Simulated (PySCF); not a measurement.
Gas-phase reaction: P₂ + O₂ + 2 OH → 2 HPO₂

Energies from PySCF, thermal terms from the rigid-rotor harmonic-oscillator model, ideal gas at 1 bar. † marks an energy on the PBE0/def2-TZVP geometry and frequencies. MP2 freezes the core. Open shells (unrestricted): O₂ (multiplicity 3), OH (multiplicity 2); the rest are closed-shell singlets. Spin-orbit splitting is ignored; it lowers the true energy and changes the entropy of OH. HPO₂: computed as isolated molecules; such fragments, hydroxides, amides, oligomers or adducts are transient or little studied in the gas. MP2 isn't extrapolated to the basis-set limit.

PBE0/def2-QZVP† gives ΔH°(298 K) = -1095 kJ.

Task: What do MP2/def2-SVP†, M06-2X/def2-TZVP†, MP2/def2-TZVPP† give?

Result: MP2/def2-SVP†: -1007 kJ; M06-2X/def2-TZVP†: -1139 kJ; MP2/def2-TZVPP†: -1184 kJ. For scale, ΔH°(298 K) is -1095 kJ at this level, -1153 kJ at ωB97M-V/def2-TZVP†, and runs from -1718 to -750 kJ over the 20 levels computed.
